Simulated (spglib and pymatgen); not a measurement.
Tb₂CoGe₂: a form to analyse

This cell was written in a non-standard basis with a shifted origin.

```yaml
crystal:
  lattice:
    - [7.70818, 3.60679, -3.73753]
    - [-5.34216, 6.28468, -6.45817]
    - [9.97970, 1.75722, 1.08012]
  atoms:
    - { symbol: Co, position: [0.25617, 0.83294, 0.54291] }
    - { symbol: Co, position: [0.25617, 0.28464, 0.22633] }
    - { symbol: Ge, position: [0.25617, 0.07112, 0.76271] }
    - { symbol: Ge, position: [0.25617, 0.04646, 0.00653] }
    - { symbol: Ge, position: [0.25617, 0.89678, 0.32378] }
    - { symbol: Ge, position: [0.25617, 0.22080, 0.44546] }
    - { symbol: Tb, position: [0.25617, 0.74859, 0.00138] }
    - { symbol: Tb, position: [0.25617, 0.36899, 0.76786] }
    - { symbol: Tb, position: [0.25617, 0.55142, 0.55008] }
    - { symbol: Tb, position: [0.25617, 0.56616, 0.21916] }
```

Find the space group, the conventional cell and the occupied Wyckoff positions.

Monoclinic, point group 2/m, Pearson symbol mS20; the primitive cell holds 10 atoms. Sites, in one of the equivalent choices of origin:

Space group C2/m (No. 12); a = 10.4759 Å, b = 4.1734 Å, c = 10.1906 Å, α = γ = 90.00°, β = 117.47°

```csv
atom,site,symmetry,x,y,z
Tb,4i,m,0.1898,0.0000,0.1168
Tb,4i,m,0.0074,0.0000,0.3345
Co,4i,m,0.2742,0.0000,0.6583
Ge,4i,m,0.4877,0.0000,0.1219
Ge,4i,m,0.3380,0.0000,0.4392
```

Structure: Materials Project mp-1205305, relaxed with DFT. Worked out with spglib and pymatgen to 0.01 Å.
